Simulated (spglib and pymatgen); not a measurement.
**Tb3BCl3 in I4₁32**

```cif
data_B8Cl24Tb24
_chemical_formula_sum 'Tb24 B8 Cl24'
_space_group_name_H-M_alt 'I4132'
_space_group_IT_number 214
_space_group_name_Hall 'I 4bd 2c 3'
_cell_length_a 10.90382
_cell_length_b 10.90382
_cell_length_c 10.90382
_cell_angle_alpha 90.000
_cell_angle_beta 90.000
_cell_angle_gamma 90.000
loop_
_atom_site_label
_atom_site_type_symbol
_atom_site_symmetry_multiplicity
_atom_site_Wyckoff_symbol
_atom_site_fract_x
_atom_site_fract_y
_atom_site_fract_z
_atom_site_occupancy
Tb1 Tb 24 g 0.11039 0.36039 0.12500 1
B1 B 8 a 0.12500 0.12500 0.12500 1
Cl1 Cl 24 h 0.11884 0.13116 0.62500 1
```

Problem. Decompose the zone-centre vibrations into irreducible representations and say which are IR or Raman active.

Solution. Point group 432, 28 atoms in the primitive cell, 84 modes. Γ = 2A1 + 5A2 + 7E + 12T1 + 9T2. Acoustic: T1. IR active: 11T1. Raman active: 2A1 + 7E + 9T2. Silent: 5A2. (Labels as in phonopy's character tables, standard setting.)

Coordinates from mp-1208487 of the Materials Project (computed, not measured). Analysis: spglib and pymatgen, 0.01 Å.
